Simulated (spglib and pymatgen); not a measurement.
SmZnSi: one structure

```
CELL_PARAMETERS angstrom
      4.12409     0.00000     0.00000
     -2.06205     3.57157     0.00000
      0.00000     0.00000     4.18591
ATOMIC_POSITIONS crystal
  Sm 0.00000 0.00000 0.00000
  Zn 0.33333 0.66667 0.50000
  Si 0.66667 0.33333 0.50000
```

### Question
Give the reciprocal lattice vectors (with 2π) and the volume of the Brillouin zone.

### Answer
rows in 1/Å:
```
1.5235  0.8796  0.0000
0.0000  1.7592  0.0000
0.0000  0.0000  1.5010
```

Zone volume 4.023 Å⁻³.

### Question
Reduce the Γ-centred 12×12×11 Monkhorst–Pack mesh by symmetry and time reversal: how many points are left?

### Answer
114 of 1584.

### Question
Give a standard band path and its points in this reciprocal basis.

### Answer
Several could match; the one computed here: the path of Hinuma et al. (seekpath, lattice type hP2): Γ–M, M–K, K–Γ, Γ–A, A–L, L–H, H–A, L–M, H–K.

```
point      k1      k2      k3
-----  ------  ------  ------
Γ      0.0000  0.0000  0.0000
M      0.5000  0.0000  0.0000
K      0.3333  0.3333  0.0000
A      0.0000  0.0000  0.5000
L      0.5000  0.0000  0.5000
H      0.3333  0.3333  0.5000
```

The structure is the DFT-relaxed one (GGA, GGA+U or r2SCAN) of Materials Project entry mp-1218957. By spglib and pymatgen, symprec 0.01 Å.
